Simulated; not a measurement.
We look at the formation energy of the neutral V_O in SrTiO3 (cubic perovskite, Pm-3m). Reaction: 8 SrTiO3 (cubic perovskite) → cell A + 1/2 O2 (gas).

Cell A: a supercell of 40 sites of SrTiO3 (cubic perovskite, Pm-3m) with one empty O site amid 2 Ti; partly filled levels (a metallic host or states in the gap) with PBE; spin state with PBE: net moment 0.7 μB a cell, k-point mesh 3×3×3.
```
CELL_PARAMETERS angstrom
      7.87284     0.00000     0.00000
      0.00000     7.87284     0.00000
      0.00000     0.00000     7.87284
ATOMIC_POSITIONS crystal
  Sr 0.99220 0.00119 0.99387
  Ti 0.24880 0.26353 0.24961
  O  0.00520 0.23191 0.25086
  O  0.25026 0.22816 0.00655
  Sr 0.99187 0.00122 0.50898
  Ti 0.24972 0.24769 0.75104
  O  0.24794 0.00118 0.74318
  O  0.00010 0.25435 0.75178
  O  0.24933 0.24438 0.49563
  Sr 0.99106 0.50115 0.99249
  Ti 0.24896 0.73872 0.24962
  O  0.24466 0.50111 0.24122
  O  0.00513 0.77016 0.25172
  O  0.24935 0.77424 0.00655
  Sr 0.99220 0.50108 0.50875
  Ti 0.24966 0.75453 0.75104
  O  0.25146 0.50119 0.75890
  O  0.00011 0.74794 0.75088
  O  0.25023 0.75807 0.49557
  Sr 0.50751 0.00106 0.99376
  Ti 0.74942 0.24782 0.25114
  O  0.74583 0.00109 0.24750
  O  0.49427 0.24007 0.25169
  O  0.74940 0.25602 0.00153
  Sr 0.50779 0.00109 0.50919
  Ti 0.74965 0.25156 0.75102
  O  0.75099 0.00113 0.75377
  O  0.49929 0.25089 0.75094
  O  0.75019 0.24893 0.50075
  Sr 0.50776 0.50113 0.99305
  Ti 0.74969 0.75459 0.25115
  O  0.75369 0.50107 0.25470
  O  0.49419 0.76211 0.25072
  O  0.75021 0.74623 0.00150
  Sr 0.50664 0.50109 0.50830
  Ti 0.74963 0.75070 0.75103
  O  0.74794 0.50113 0.74752
  O  0.49929 0.75140 0.75172
  O  0.74935 0.75327 0.50070
```

Reference: SrTiO3 (cubic perovskite, Pm-3m), 40 atoms in the cell, the relaxed perfect crystal repeated, atoms not moved again; spin state with PBE: run without spin, k-point mesh 3×3×3 on the run's own vectors.

Reference: an isolated O2 molecule (triplet) in a box of 11 × 11 × 13 Å.

Computed with an electronic-structure code (plane waves, PAW), the program's default PAW set, cutoff 420 eV. The structures are at rest with PBE, within the held lattices. Neutral cells; Fermi-Dirac smearing of at most 0.05 eV in the solids, energies taken to zero width. Larger cells are relaxed from a start prepared with the learned potential CHGNet, on a coarser mesh till forces fall under 0.03 eV/Å, which some starts already meet. A dispersion term (D3(BJ), or D4 for r2SCAN) was computed beside these levels and is taken off wherever the name lacks it. No zero-point or thermal terms. No structure search was made; lower ones may exist. No search over spin orders was made beyond those shown. Values are for these cell sizes. Mesh and cell size may move defect energies by 0.1 eV or more. The value holds for the reservoirs listed; other chemical potentials shift it. The ideal host is held by its symmetry; this phase can be unstable at 0 K, and cells of lower symmetry may take up part of its distortion.

Q: What value does PBE give?

A: 5.16 eV, for 8 SrTiO3 (cubic perovskite) → cell A + 1/2 O2 (gas).

The program is an electronic-structure code.
